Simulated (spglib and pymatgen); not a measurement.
Space group Pnma (No. 62); a = 8.4484 Å, b = 4.5390 Å, c = 10.3418 Å, α = β = γ = 90.00°

| atom | site | symmetry | x | y | z |
|---|---|---|---|---|---|
| Sr | 4c | .m. | 0.1864 | 0.2500 | 0.1296 |
| I | 4c | .m. | 0.0017 | 0.2500 | 0.6757 |
| Cl | 4c | .m. | 0.3471 | 0.2500 | 0.4501 |

List the strongest reflections for Cu Kα radiation (λ = 1.54184 Å).

Simulated powder pattern, Cu Kα, λ = 1.54184 Å (kinematic, ideal powder, no thermal factors, no anomalous dispersion; the 30 strongest lines at most, above 1 %, up to 2θ = 90°):

```tsv
2θ (°)	I/Imax (%)	hkl
17.15	9.0	(002)
20.13	21	(102)
21.03	6.2	(200)
21.38	6.1	(011)
27.26	17	(202)
27.95	28	(103)
28.21	100	(112)
30.17	100	(211)
32.62	18	(013)
32.96	33	(301)
34.35	17	(113)
34.70	8.5	(004)
39.72	28	(020)
41.40	22	(303)
41.60	18	(114)
44.92	5.6	(122)
45.13	7.8	(105)
45.74	6.6	(214)
48.34	15	(411)
48.84	6.4	(222)
49.27	11	(123)
52.08	16	(314)
52.54	16	(321)
53.28	12	(215)
58.71	16	(323)
61.22	17	(512)
61.66	6.1	(125)
65.19	8.8	(132)
66.23	10	(231)
88.86	6.2	(532)
```

The structure is the DFT-relaxed one (GGA, GGA+U or r2SCAN) of Materials Project entry mp-1208666. Worked out with spglib and pymatgen to 0.01 Å.
